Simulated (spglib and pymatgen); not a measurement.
**K2ZrTe3 structure problem**

Consider the following.

```yaml
crystal:
  lattice:
    - [9.22875, 0.00000, 0.00000]
    - [0.00000, 14.27136, 0.00000]
    - [-1.94602, 0.00000, 6.77335]
  atoms:
    - { symbol: K, position: [0.34367, 0.03767, 0.66384] }
    - { symbol: K, position: [0.65633, 0.96233, 0.33616] }
    - { symbol: K, position: [0.65633, 0.53767, 0.83616] }
    - { symbol: K, position: [0.34367, 0.46233, 0.16384] }
    - { symbol: K, position: [0.10255, 0.13696, 0.05980] }
    - { symbol: K, position: [0.89745, 0.86304, 0.94020] }
    - { symbol: K, position: [0.89745, 0.63696, 0.44020] }
    - { symbol: K, position: [0.10255, 0.36304, 0.55980] }
    - { symbol: Zr, position: [0.70672, 0.25037, 0.69248] }
    - { symbol: Zr, position: [0.29328, 0.74963, 0.30752] }
    - { symbol: Zr, position: [0.29328, 0.75037, 0.80752] }
    - { symbol: Zr, position: [0.70672, 0.24963, 0.19248] }
    - { symbol: Te, position: [0.72475, 0.08492, 0.92709] }
    - { symbol: Te, position: [0.27525, 0.91508, 0.07291] }
    - { symbol: Te, position: [0.27525, 0.58492, 0.57291] }
    - { symbol: Te, position: [0.72475, 0.41508, 0.42709] }
    - { symbol: Te, position: [0.46511, 0.18706, 0.33465] }
    - { symbol: Te, position: [0.53489, 0.81294, 0.66535] }
    - { symbol: Te, position: [0.53489, 0.68706, 0.16535] }
    - { symbol: Te, position: [0.46511, 0.31294, 0.83465] }
    - { symbol: Te, position: [0.92242, 0.15101, 0.49892] }
    - { symbol: Te, position: [0.07758, 0.84899, 0.50108] }
    - { symbol: Te, position: [0.07758, 0.65101, 0.00108] }
    - { symbol: Te, position: [0.92242, 0.34899, 0.99892] }
```

Q: What is the symmetry of this crystal? Give space group, standard cell and sites.

A: Monoclinic, point group 2/m, Pearson symbol mP24; the primitive cell holds 24 atoms. Sites, in one of the equivalent choices of origin:

Space group P2₁/c (No. 14); a = 9.2287 Å, b = 14.2714 Å, c = 7.0474 Å, α = γ = 90.00°, β = 106.03°

| atom | site | symmetry | x | y | z |
|---|---|---|---|---|---|
| K | 4e | 1 | 0.3437 | 0.4623 | 0.1638 |
| K | 4e | 1 | 0.1026 | 0.1370 | 0.0598 |
| Zr | 4e | 1 | 0.7067 | 0.2496 | 0.1925 |
| Te | 4e | 1 | 0.2752 | 0.9151 | 0.0729 |
| Te | 4e | 1 | 0.4651 | 0.1871 | 0.3347 |
| Te | 4e | 1 | 0.0776 | 0.6510 | 0.0011 |

The structure is the DFT-relaxed one (GGA, GGA+U or r2SCAN) of Materials Project entry mp-29602. By spglib and pymatgen, symprec 0.01 Å.
